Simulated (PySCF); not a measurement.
From computed data to an observable: oscillator strength and radiative lifetime

Al(H)2(iPr) (C3H9Al), SMILES C[CH]([AlH2])C.

Geometry: ωB97X-D3(BJ)/def2-SVP. The structure was generated by enumeration; whether it is a known compound was not checked.

TDDFT-PBE/def2-SVPD (PySCF) puts the first singlet state with f over 0.02 at 6.53 eV (vertical), with the transition dipole (-0.549, 0.090, 0.000) in atomic units.

Q: Find the oscillator strength, the wavelength and the radiative lifetime that this transition would have in vacuum if emission retraced absorption.

A: 
|μ|² = 0.3095 au, so |μ| = 1.41 D. ΔE = 6.53/27.211 = 0.2400 hartree. f = (2/3) ΔE |μ|² = 0.050 (the program prints 0.050).
λ = 1239.84/6.53 = 190 nm; ν = 52668 cm⁻¹.
Einstein's coefficient A = 0.6670 ν² f s⁻¹ (ν in cm⁻¹) = 9.2e7 s⁻¹, so τ = 1/A = 11 ns. This state is S6; the lower singlets have f = 0.001, 0.000, 0.002, 0.006, 0.001. The figure is the radiative limit of this one transition; relaxation, internal conversion, crossing to triplets and a medium change what is measured.
